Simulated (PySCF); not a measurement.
Gas-phase reaction: 3 (CH3)2Si + 3 H2 = SiH4 + 2 (CH3)3SiH

Energies from PySCF, thermal terms from the rigid-rotor harmonic-oscillator model, ideal gas at 1 bar. † marks an energy on the PBE0/def2-TZVP geometry and frequencies; other levels use their own. CCSD(T) freezes the core. 6-31G* has spherical d functions here. All species are closed-shell singlets. B3LYP is the form with VWN-RPA correlation. (CH3)2Si: computed as isolated molecules; such fragments, hydroxides, amides, oligomers or adducts are transient or little studied in the gas. CCSD(T) isn't extrapolated to the basis-set limit.

```csv
level,"ΔH°(298 K), kJ"
B3LYP/6-31G*,-682
B3LYP/def2-TZVP†,(withheld)
CCSD(T)/def2-SVP†,(withheld)
PBE/def2-SVP,(withheld)
PBE/def2-TZVP†,-684
PBE0/def2-SVP†,-750
```

**Question.** Some entries are withheld; supply them.

**Answer.** 
- B3LYP/def2-TZVP†, ΔH°(298 K), kJ: -685
- CCSD(T)/def2-SVP†, ΔH°(298 K), kJ: -707
- PBE/def2-SVP, ΔH°(298 K), kJ: -708
